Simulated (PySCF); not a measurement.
C2H3ClO2Si, SMILES O1[SiH](Cl)OC=C1. The structure is a stationary point at B3LYP-D3(BJ)/def2-SVP. The structure was generated by enumeration, and PubChem lists no compound with its InChIKey, so it may never have been made.

The numbers are results of B3LYP-D3(BJ)/def2-SVP in PySCF 2.14.0, not measurements.

Harmonic wavenumbers (cm⁻¹): 109, 184, 312, 510, 550, 584, 711, 742, 756, 827, 853, 871, 887, 1079, 1080, 1213, 1333, 1675, 2333, 3248, 3269. Rotational constants (GHz): 5.314, 1.737, 1.557; symmetry number 1.

### Question
Work out the zero-point energy and the ideal-gas rigid-rotor harmonic-oscillator thermochemistry at 298.15 K and 1 atm.

### Answer
ZPE = ½ Σ hcν = ½ × 23127 cm⁻¹ = 33.06 kcal/mol. H − E(el) = 37.26 kcal/mol. Entropy in cal/(mol K): translation 40.32, rotation 27.50, vibration 10.24, total 78.07. G − E(el) = 13.99 kcal/mol. Cp = 22.32 cal/(mol K). Modes under 150 cm⁻¹ make the vibrational entropy uncertain.
